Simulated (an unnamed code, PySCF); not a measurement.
Gas-phase reaction in SMILES: FC(F)(F)CCl -> FC(F)(F)[CH]Cl + H atom (the C-H bond breaks)

Wanted: bond dissociation energy (electronic), in kcal/mol. Conventions: spin-orbit terms left out; no dispersion term unless named; frozen cores in correlated levels; non-relativistic; UHF or UKS for open shells; 6-31G* and kin with 6d, 5d where marked. Basis-set limits of correlation are two-point, X^-3; Hartree-Fock from the larger set. The bracket is a focal-point correction in the basis named. First-principles rows: single points at B3LYP-D3(BJ) geometries (unnamed code).

```json
[
 {"species": "FC(F)(F)CCl", "coefficient": "-1", "E at M06-2X/6-31G* (5d) (PySCF), Eh": "-836.97312", "E at wB97M-V/def2-TZVPD (unnamed code), Eh": "-837.21876"},
 {"species": "FC(F)(F)[CH]Cl", "coefficient": "+1", "E at M06-2X/6-31G* (5d) (PySCF), Eh": "-836.30481", "E at wB97M-V/def2-TZVPD (unnamed code), Eh": "-836.55616"},
 {"species": "H atom", "coefficient": "+1", "E at M06-2X/6-31G* (5d) (PySCF), Eh": "-0.49667", "E at wB97M-V/def2-TZVPD (unnamed code), Eh": "-0.49411"}
]
```

Coupled cluster (unnamed code) is a level with limits of its own, used here on species with T1 under 0.025 (0.045 for open shells) and stable references: RI-MP2/CBS(cc-pV(T+d)Z,cc-pV(Q+d)Z)+[CCSD(T)-MP2]/cc-pV(T+d)Z. Value to compare with, RI-MP2/CBS(cc-pV(T+d)Z,cc-pV(Q+d)Z)+[CCSD(T)-MP2]/cc-pV(T+d)Z (unnamed code): 107.7 kcal/mol. 1 Eh = 627.5095 kcal/mol.

Compute it at each level from the table, and compare with RI-MP2/CBS(cc-pV(T+d)Z,cc-pV(Q+d)Z)+[CCSD(T)-MP2]/cc-pV(T+d)Z (unnamed code).


- M06-2X/6-31G* (5d): the sum of coefficient times E is 0.17164 Eh, or 107.71 kcal/mol. Result: 107.7 kcal/mol. Its difference against RI-MP2/CBS(cc-pV(T+d)Z,cc-pV(Q+d)Z)+[CCSD(T)-MP2]/cc-pV(T+d)Z (unnamed code) is 0.0 kcal/mol.
- wB97M-V/def2-TZVPD: the sum of coefficient times E is 0.16849 Eh, or 105.73 kcal/mol. Result: 105.7 kcal/mol. Its difference against RI-MP2/CBS(cc-pV(T+d)Z,cc-pV(Q+d)Z)+[CCSD(T)-MP2]/cc-pV(T+d)Z (unnamed code) is -2.0 kcal/mol.
